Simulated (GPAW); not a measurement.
## FeB2: optical spectrum from first principles

Aim: the dielectric function of FeB2, and the optical constants that follow from it.

Calculated with GPAW 26.7.0; DFT, PBE, plane-wave PAW (GPAW data sets), scalar-relativistic, RPA, optical limit.

## Step 1: The structure

The structure is hexagonal, space group P6/mmm (No. 191). The conventional cell has a = 3.045 Å, b = 3.045 Å, c = 3.035 Å, α = 90.00°, β = 90.00°, γ = 120.00°. Nearest to Fe lie 12 B at 2.32 Å. B has 3 B at 1.76 Å and 6 Fe at 2.32 Å nearest. Farther neighbours are not listed.

Coordinates:

```xyz
3
Lattice="3.0450 0.0000 0.0000 -1.5225 2.6370 0.0000 0.0000 0.0000 3.0350" Properties=species:S:1:pos:R:3 pbc="T T T"
Fe    0.0000    0.0000    0.0000
B     1.5225    0.8790    1.5175
B     0.0000    1.7580    1.5175
```

## Step 2: Bands for the response

The response needs many more empty bands than the density does.

This step: DFT, PBE, plane-wave PAW (GPAW data sets), scalar-relativistic, bands at fixed density (GPAW 26.7.0).

nscf.py reads:

```python
from ase.dft.bandgap import bandgap
from gpaw import GPAW, FermiDirac

calc = GPAW('gs.gpw').fixed_density(kpts={'size': (18, 18, 18), 'gamma': True}, nbands=26, convergence={'bands': 20},
                                    occupations=FermiDirac(0.05), txt='nscf.txt')
print('gap (eV)', bandgap(calc, output=None)[0])
print('direct gap (eV)', bandgap(calc, direct=True, output=None)[0])
calc.write('full.gpw', mode='all')
```

Command:

```bash
OMP_NUM_THREADS=1 python nscf.py
```

Numbers of over 12 decimals in the logs are rounded to 6 here.

Output:

```text
Diagonalizing LCAO Hamiltonian
Converting LCAO to pw mode
convergence criteria:
- Maximum integral of absolute [eigenst]ate change: 4e-08 eV^2 / valence electron
maximum number of iterations: 150

SCF iterations
|iter     |      energy | eigst |  dens |  magmom |
|iter:   1||             | +2.04 |       |  +2.2486|
|iter:   2||             | +0.34 |       |  +2.2486|
|iter:   3||             | -0.15 |       |  +2.2486|
|iter:   4||             | -1.83 |       |  +2.2486|
|iter:   5||             | -3.15 |       |  +2.2486|
|iter:   6||             | -4.39 |       |  +2.2486|
|iter:   7||             | -5.56 |       |  +2.2486|
|iter:   8||             | -6.63 |       |  +2.2486|
|iter:   9||             | -7.32 |       |  +2.2486|
|iter:  10||             | -7.78c|       |  +2.2486|
SCF steps: 10
  __  _  _
 | _ |_)|_||  |
 |__||  | ||/\| - 26.7.0

Versions:
  Python: 3.12.14
  ASE:    3.29.0
  Numpy:  2.5.5
  Scipy:  1.18.1
  Libxc:  7.0.0

Input parameters:
  mode=PW(ecut=500.0),
  convergence={'bands': 20},
  gpts=array([16, 16, 16]),
  kpts=MonkhorstPack(size=(18, 18, 18), gamma=True),
  maxiter=150,
  nbands=26,
  occupations=Occupations(name='fermi-dirac', width=0.05, fixmagmom=False),
  parallel={},
  xc=XC(name='PBE')

--- standard output ---
gap (eV) 0.0
direct gap (eV) 0.0
```

Wall time 5.2 min (1 thread of Arm Neoverse V2, shared host); peak memory 0.8 GiB.

## Step 3: Dielectric function, RPA

Local fields let the induced charge screen the field inside the cell, which as a rule lowers ε, most along directions where the density is uneven.

This step: DFT, PBE, plane-wave PAW (GPAW data sets), scalar-relativistic, RPA, optical limit (GPAW 26.7.0).

df.py reads:

```python
from gpaw.response.df import DielectricFunction

df = DielectricFunction('full.gpw', frequencies={'type': 'nonlinear', 'domega0': 0.03, 'omega2': 8},
                        ecut=80,
                        eta=0.05,
                        nbands=20,
                        rate=0.1,
                        txt='df.txt')
for direction in ['x', 'z']:
    df.get_dielectric_function(xc='RPA', direction=direction, filename=f'df_{direction}.csv')
```

Command:

```bash
OMP_NUM_THREADS=1 python df.py
```

Output:

```text
Using integrator: PointIntegrator
NonLinearFrequencyDescriptor(from 0.000 to 41.402 eV, 440 points)
Nonperiodic BCs:  [False False False]
Using integrator: PointIntegrator
NonLinearFrequencyDescriptor(from 0.000 to 41.402 eV, 440 points)
Nonperiodic BCs:  [False False False]
Using integrator: PointIntegrator

Calculating chi0 body with:
    Ground state adapter containing:
    Number of spins: 2
    Number of kpoints: 5832
    Number of irreducible kpoints: 910
    Number of completely occupied states: 5
    Number of partially occupied states: 10

    Linear response parametrization:
    q_c: [0.0, 0.0, 0.0]
    Number of frequency points: 440
    Planewave cutoff: 80.0
    Number of bands: 20
    Number of planewaves: 29
    Broadening (eta): 0.05

Integrating chi0 body.

Symmetries of q_c:
    Direct symmetries (Uq -> q): 8
    Indirect symmetries (TUq -> q): 0
In total 8 allowed symmetries.

910 groups of equivalent kpoints. 84.396433% reduction.

Integral kind: spectral function

Calculating chi0 optical extensions with:
    Ground state adapter containing:
    Number of spins: 2
    Number of kpoints: 5832
    Number of irreducible kpoints: 910
    Number of completely occupied states: 5
    Number of partially occupied states: 10

    Linear response parametrization:
    Number of frequency points: 440
    Planewave cutoff: 80.0
    Number of bands: 20
    Number of planewaves: 29
    Broadening (eta): 0.05
Integrating chi0 head and wings.

Symmetries of q_c:
    Direct symmetries (Uq -> q): 8
    Indirect symmetries (TUq -> q): 0
In total 8 allowed symmetries.

910 groups of equivalent kpoints. 84.396433% reduction.

Integral kind: spectral function wings

Calculating drude chi0 with:
    Number of frequency points:440
    Plasma frequency decay rate: 0.1 eV

    Ground state adapter containing:
    Number of spins: 2
    Number of kpoints: 5832
    Number of irreducible kpoints: 910
    Number of completely occupied states: 5
    Number of partially occupied states: 10

Symmetries of q_c:
    Direct symmetries (Uq -> q): 8
    Indirect symmetries (TUq -> q): 0
In total 8 allowed symmetries.

910 groups of equivalent kpoints. 84.396433% reduction.

Integral kind: intraband
Plasma frequency:
[[4.31+0.j 0.  +0.j 0.  +0.j]
 [0.  +0.j 4.24-0.j 0.  +0.j]
 [0.  +0.j 0.  +0.j 4.65-0.j]]
```

It took 62 s on 1 thread; peak memory 0.34 GiB.

Some rows of df_x.csv (energy; Re and Im without local fields; Re and Im with them):

```text
0.000000, 2034.073865, 0.000000, 2034.029176, 0.000000
0.555532, -37.789548, 62.296337, -37.665339, 62.333829
1.143969, -12.552769, 17.008491, -12.643274, 16.962193
1.768324, -0.597797, 7.889680, -0.656075, 7.871001
2.431988, 4.375252, 8.157881, 4.381970, 8.126844
3.138794, 2.736441, 6.490840, 2.666509, 6.593299
3.893091, 4.855721, 5.716272, 4.718168, 5.774479
4.699832, 5.011400, 6.082970, 4.859030, 6.096383
5.564682, 6.231804, 9.521458, 5.985018, 9.445039
6.494155, 1.971076, 12.030949, 1.963625, 11.865299
7.495775, -1.388867, 7.597842, -1.449963, 7.503724
8.578281, 1.019250, 4.909333, 0.893410, 4.783119
9.751884, -0.632165, 7.496216, -0.603772, 7.238661
11.028587, -4.930553, 6.381806, -4.612792, 6.523651
12.422601, -3.124515, 1.892929, -3.092711, 1.941658
13.950874, -2.106885, 1.556340, -2.071756, 1.582931
15.633783, -1.510516, 1.049701, -1.489513, 1.082630
17.496047, -0.831879, 0.721406, -0.817847, 0.738727
19.567954, -0.572029, 0.549075, -0.577617, 0.573623
21.887015, -0.150583, 0.344953, -0.147585, 0.338079
24.500258, 0.209026, 0.325153, 0.206384, 0.304921
```

The Im ε has structure finer than the step of the table below, so its rows give means over 0.5 eV, whole bins alone (the curve runs from 0.305 to 25.0 eV). Peaks (eV: height): E ∥ x 1.56: 9.60, 2.55: 9.60, 6.55: 12.0, 9.62: 7.86, 10.66: 8.77; E ∥ z 1.01: 37.0, 1.95: 23.9, 5.47: 15.1, 6.39: 16.2.

Sum at mesh points, not converged in k. Table of Im ε by photon energy; means over each step:

```csv
photon energy (eV),E ∥ x,E ∥ z
1.0,24.0,33.1
1.5,9.46,21.6
2.0,8.01,21.1
2.5,8.51,15.0
3.0,7.80,9.89
3.5,6.43,7.11
4.0,5.87,5.81
4.5,6.38,6.16
5.0,6.46,8.44
5.5,8.54,12.9
6.0,10.2,11.1
6.5,11.3,12.8
7.0,9.37,7.30
7.5,7.52,5.28
8.0,5.33,4.05
8.5,5.05,3.14
9.0,5.69,2.75
9.5,6.72,2.96
10.0,6.43,2.79
10.5,7.45,3.45
11.0,6.81,4.24
11.5,4.41,3.99
12.0,4.22,3.05
12.5,2.11,3.50
13.0,2.53,1.85
13.5,2.28,1.69
14.0,1.55,1.76
14.5,1.43,1.49
15.0,1.57,0.991
15.5,1.13,1.02
16.0,0.951,1.20
16.5,0.878,0.909
17.0,0.840,0.767
17.5,0.768,0.833
18.0,0.697,0.831
18.5,0.575,0.915
19.0,0.560,0.838
19.5,0.585,0.878
20.0,0.432,0.821
20.5,0.383,0.631
21.0,0.420,0.495
21.5,0.347,0.407
22.0,0.318,0.384
22.5,0.258,0.380
23.0,0.260,0.348
23.5,0.265,0.340
24.0,0.318,0.336
24.5,0.314,0.359
```

Values under 1 per cm are given as 1; sum at mesh points, not converged in k. Absorption coefficient against photon energy:

```csv
photon energy (eV),E ∥ x (1/cm),E ∥ z (1/cm)
1.01,4.9e5,4.6e5
1.99,3.0e5,7.3e5
3.02,5.5e5,7.3e5
3.98,4.6e5,6.2e5
4.98,6.0e5,6.9e5
6.02,1.0e6,1.1e6
6.99,1.5e6,1.8e6
8.03,1.4e6,1.6e6
9.02,1.4e6,1.3e6
10.03,1.8e6,1.3e6
11.03,2.8e6,1.8e6
12.02,2.8e6,1.8e6
13.00,2.1e6,2.0e6
14.04,2.2e6,1.8e6
14.96,2.1e6,1.8e6
16.03,2.0e6,1.7e6
16.96,1.8e6,1.5e6
18.05,1.8e6,1.3e6
18.97,1.6e6,1.5e6
20.06,1.5e6,1.6e6
20.95,1.3e6,1.4e6
22.02,1.1e6,9.9e5
23.01,8.2e5,8.3e5
24.04,7.8e5,7.1e5
```

The reflectivity at normal incidence has structure finer than the step of the table below, so its rows give means over 1 eV, whole bins alone (the curve runs from 0.305 to 25.0 eV). Peaks (eV: height): E ∥ x 7.3: 43.8, 11.1: 56.2, 12.3: 65.9, 13.7: 59.6, 15.4: 57.4, 19.8: 48.3; E ∥ z 2.0: 58.8, 5.5: 46.7, 6.6: 58.9, 11.6: 42.9, 12.8: 56.7, 15.0: 51.0, 16.5: 44.1.

Sum at mesh points, not converged in k. Table of reflectivity at normal incidence by photon energy; means over each step:

```csv
photon energy (eV),E ∥ x (%),E ∥ z (%)
1,72.1,66.1
2,36.8,54.8
3,32.3,47.4
4,27.0,29.4
5,29.3,34.0
6,37.1,44.6
7,42.3,55.3
8,36.1,50.3
9,29.7,37.0
10,35.7,26.7
11,49.4,30.9
12,56.0,37.6
13,49.8,49.7
14,56.1,41.7
15,49.9,45.8
16,53.5,35.7
17,48.8,35.0
18,48.3,25.1
19,43.2,24.8
20,46.2,28.8
21,38.3,33.5
22,36.3,24.9
23,24.6,17.8
24,14.0,11.2
```

Sum at mesh points, not converged in k. Table of loss function −Im 1/ε at q → 0 by energy loss; read off at these points:

```csv
energy loss (eV),E ∥ x,E ∥ z
0.50,0.00971,0.00908
1.00,0.0267,0.0269
1.50,0.100,0.0456
2.00,0.108,0.0427
2.50,0.0879,0.0678
3.00,0.109,0.103
3.50,0.129,0.132
4.00,0.0975,0.167
4.50,0.0972,0.108
5.00,0.0864,0.0741
5.50,0.0725,0.0672
6.00,0.0805,0.0967
6.50,0.0821,0.0634
7.00,0.112,0.104
7.50,0.129,0.117
8.00,0.188,0.175
8.50,0.201,0.203
9.00,0.180,0.303
9.50,0.146,0.292
10.00,0.163,0.334
10.50,0.132,0.268
11.00,0.102,0.215
11.50,0.168,0.193
12.00,0.111,0.290
12.50,0.170,0.175
13.00,0.235,0.268
13.50,0.175,0.300
14.00,0.237,0.412
14.50,0.327,0.337
15.00,0.308,0.440
15.50,0.296,0.640
16.00,0.368,0.632
16.50,0.454,0.608
17.00,0.506,0.891
17.50,0.609,1.05
18.00,0.580,1.18
18.50,0.784,1.01
19.00,0.950,1.09
19.50,0.889,1.12
20.00,1.12,1.02
20.50,1.56,1.22
21.00,1.78,1.54
21.50,2.04,2.21
22.00,2.49,2.62
22.50,3.79,2.63
22.58,4.08,2.64
22.87,3.59,2.80
23.00,3.75,2.71
23.15,3.99,2.54
23.50,3.02,2.31
24.00,2.45,2.12
24.50,2.25,1.67
```

The Im ε, E ∥ x has structure finer than the step of the table below, so its rows give means over 1 eV, whole bins alone (the curve runs from 0.305 to 25.0 eV). Peaks (eV: height): without local fields 1.6: 9.62, 2.5: 9.59, 6.5: 12.1, 9.6: 8.23, 10.7: 9.23; with local fields 1.6: 9.60, 2.5: 9.60, 6.5: 12.0, 9.6: 7.86, 10.7: 8.77.

Sum at mesh points, not converged in k. The Im ε, E ∥ x by photon energy; means over each step:

```csv
photon energy (eV),without local fields,with local fields
1,28.6,28.6
2,8.35,8.32
3,7.75,7.82
4,5.96,6.01
5,6.80,6.80
6,10.4,10.2
7,9.53,9.44
8,5.75,5.66
9,5.85,5.66
10,7.05,6.69
11,6.68,6.58
12,3.68,3.77
13,2.42,2.45
14,1.55,1.59
15,1.44,1.47
16,0.938,0.960
17,0.803,0.827
18,0.660,0.686
19,0.567,0.583
20,0.438,0.447
21,0.404,0.397
22,0.311,0.307
23,0.267,0.256
24,0.323,0.306
```

From ε follow the optical constants at some laser and lamp lines:

```csv
wavelength (nm),n x,k x,R (%) x,1/α x,n z,k z,R (%) z,1/α z
1550,2.91,6.396,79.3,19 nm,3.46,4.821,67.9,26 nm
800,1.93,2.470,47.4,26 nm,3.21,3.281,54.9,19 nm
532,2.49,1.666,33.4,25 nm,2.73,3.261,55.6,13 nm
450,2.49,1.624,32.8,22 nm,2.46,2.974,52.7,12 nm
405,2.23,1.707,33.2,19 nm,1.78,2.256,44.5,14 nm
365,2.32,1.526,30.5,19 nm,1.94,2.033,39.3,14 nm
248,2.68,1.198,28.4,16 nm,2.93,1.419,32.8,14 nm
```

In reflection the computed colour is light grey: x = 0.317, y = 0.333, luminous reflectivity 45 %.

## Step 4: Results

At this level (PBE, RPA) FeB2 is a metal. The mesh is too coarse to trust the carriers' weight, the reflectivity or the colour to better than tens of per cent. In reflection the computed colour is light grey: x = 0.317, y = 0.333, luminous reflectivity 45 %. The carriers' damping of 0.1 eV is typed, not computed; it shapes the response at the lowest energies. The magnetic state comes from one start and need not be the lowest. In this version of GPAW the matrix elements of the optical limit are incomplete, which can lower ε − 1 by up to a tenth where first-row anions or d states rule, and shift it by more in d metals. GPAW's carrier term has the form −ωp²/(ω + i·rate)², which damps like twice the rate and fails at low energy, so the curves leave the lowest energies out. The sum runs over mesh points 0.13 Å⁻¹ apart with no interpolation, so peaks are partly noise of the mesh, and the Drude plasma energy, a sum over the Fermi surface, isn't converged.

[Machine, clock and banner lines and Python warnings are left out of the logs.]

[Logs are printed without paths, hosts, clocks, repeated set-up lines and the standing remarks that a program may print on its own settings, such as how far it seeks lower states.]

[Hosts, paths, dates, database ids (printed as entryN), source tags and the programs' standing remarks are cut or masked in the printed files.]
